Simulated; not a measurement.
One start relaxed at several levels (unnamed code in def2-TZVP; the program runs unrestricted): [Ga(Me)2(NH3)]+, multiplicity 3.

```xyz
13

Ga     0.0385     0.4813     0.1027
C      1.6103     1.1380    -1.0166
H      2.4086     0.5296    -0.8247
H      1.7669     2.2262    -0.8230
H      1.2385     1.0695    -2.0765
C     -1.5410     0.5898     1.5093
H     -2.1212    -0.2945     1.3439
H     -2.0995     1.5160     1.3093
H     -1.0745     0.6354     2.5353
N     -0.0743    -1.7253    -0.4233
H     -0.6558    -1.8474    -1.2417
H     -0.3637    -2.2747     0.3113
H      0.8672    -2.0440    -0.7060
```
Charge +1, spin multiplicity 3.

Bonds are judged by distance (1.2 times the sum of covalent radii, 1.32 for bridging hydrogen, 1.5 where pieces are held stiffly; atoms across a flat four-ring of two O, N, S or halogen bridges, and doubly bridged s-block atoms, are not joined).

The multiplicity alone is fixed; the levels may sit in different spatial states.

```csv
level,first stationary point,lowering from it (kcal/mol),final structure,point group,C–Ga bonds (Å),Ga–N bonds (Å),C–H bonds (Å),lowest mode (cm⁻¹),"rough cost (core-s, shared machine)"
PBE,minimum,0.0,"same bonds, pyramidal, angles summing to 297°",Cs,2.164,2.191,1.093 to 1.099,45,800
r2SCAN,minimum,0.0,"same bonds, pyramidal, angles summing to 294°",Cs,2.139 to 2.141,2.149,1.085 to 1.092,36,1000
B3LYP (VWN5),minimum,0.0,"same bonds, pyramidal, angles summing to 295°",Cs,2.198 to 2.202,2.215,1.084 to 1.089,38,2000
PBE0,minimum,0.0,"same bonds, pyramidal, angles summing to 295°",Cs,(withheld),(withheld),(withheld),44,2000
```

**Question.** Estimate the withheld PBE0 entries.

**Answer.** 
- PBE0, C–Ga bonds (Å): 2.146 to 2.148
- PBE0, Ga–N bonds (Å): 2.161
- PBE0, C–H bonds (Å): 1.086 to 1.092

At the end point <S²> = 2.01.
PBE: At this level the state lies 66.6 kcal/mol above the end found at multiplicity 1.
r2SCAN: At this level the state lies 64.2 kcal/mol above the end found at multiplicity 1.
B3LYP (VWN5): At this level the state lies 66.1 kcal/mol above the end found at multiplicity 1.
PBE0: At this level the state lies 68.7 kcal/mol above the end found at multiplicity 1.
